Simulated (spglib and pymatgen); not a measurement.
```cif
data_B2NdRu3
_chemical_formula_sum 'Nd1 B2 Ru3'
_space_group_name_H-M_alt 'P6/mmm'
_space_group_IT_number 191
_space_group_name_Hall '-P 6 2'
_cell_length_a 5.57078
_cell_length_b 5.57078
_cell_length_c 3.04889
_cell_angle_alpha 90.000
_cell_angle_beta 90.000
_cell_angle_gamma 120.000
loop_
_atom_site_label
_atom_site_type_symbol
_atom_site_symmetry_multiplicity
_atom_site_Wyckoff_symbol
_atom_site_fract_x
_atom_site_fract_y
_atom_site_fract_z
_atom_site_occupancy
Nd1 Nd 1 a 0.00000 0.00000 0.00000 1
B1 B 2 c 0.33333 0.66667 0.00000 1
Ru1 Ru 3 g 0.50000 0.50000 0.50000 1
```

**Question.** List the strongest reflections for Cu Kα radiation (λ = 1.54184 Å).

**Answer.** Simulated powder pattern, Cu Kα, λ = 1.54184 Å (kinematic, ideal powder, no thermal factors, no anomalous dispersion; the 30 strongest lines at most, above 1 %, up to 2θ = 90°):

| 2θ (°) | d (Å) | I/Imax (%) | hkl |
|---|---|---|---|
| 18.39 | 4.824 | 2.2 | (1 0 -1 0) |
| 29.29 | 3.049 | 7.4 | (0001) |
| 32.14 | 2.785 | 2.4 | (1 1 -2 0) |
| 34.81 | 2.577 | 69 | (1 0 -1 1) |
| 37.28 | 2.412 | 100 | (2 0 -2 0) |
| 44.03 | 2.056 | 43 | (1 1 -2 1) |
| 48.10 | 1.892 | 14 | (2 0 -2 1) |
| 59.03 | 1.565 | 29 | (2 1 -3 1) |
| 60.76 | 1.524 | 8.4 | (0002) |
| 65.64 | 1.422 | 12 | (3 0 -3 1) |
| 67.22 | 1.393 | 18 | (2 2 -4 0) |
| 73.49 | 1.289 | 26 | (2 0 -2 2) |
| 74.97 | 1.267 | 2.7 | (2 2 -4 1) |
| 77.98 | 1.225 | 13 | (3 1 -4 1) |
| 79.46 | 1.206 | 11 | (4 0 -4 0) |
| 86.85 | 1.122 | 2.4 | (4 0 -4 1) |

The structure is the DFT-relaxed one (GGA, GGA+U or r2SCAN) of Materials Project entry mp-7099. Analysis: spglib and pymatgen, 0.01 Å.
